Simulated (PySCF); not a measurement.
Gas-phase reaction: AlBr₃ + 2 Cl → 2 BrCl + AlBr

Computed with PySCF (xtb for GFN2) and rigid-rotor harmonic-oscillator thermochemistry at 1 bar. † marks an energy on the PBE0/def2-TZVP geometry and frequencies; other levels use their own. 6-31G* has spherical d functions here. Open shells (unrestricted): Cl (multiplicity 2, electronic degeneracy 6); the rest are closed-shell singlets. GFN2 has no spin-polarisation term. Spin-orbit splitting is ignored; it lowers the true energy and changes the entropy of Cl. Br: all electrons, no relativistic terms. The harmonic model lacks anharmonicity and excited electronic states, which grow with temperature; levels with a mode under 35 cm⁻¹ are left out. Soft modes under 120 cm⁻¹ make the harmonic entropy rough for AlBr₃.

```
level               ΔE electronic, kJ  ΔH°(298 K), kJ  ΔS°(298 K), J/K  ΔG°(1200 K), kJ
------------------  -----------------  --------------  ---------------  ---------------
GFN2-xTB                          186             182               33              151
HF/6-31G*                         418             414               36              379
HF/def2-TZVP†                     387             383               34              352
PBE/def2-TZVP†                    150             146               34              114
ωB97M-V/def2-TZVP†                194             190               34              159
```
ΔH° is lowest at PBE/def2-TZVP† and highest at HF/6-31G*. No reference value is set beside these.
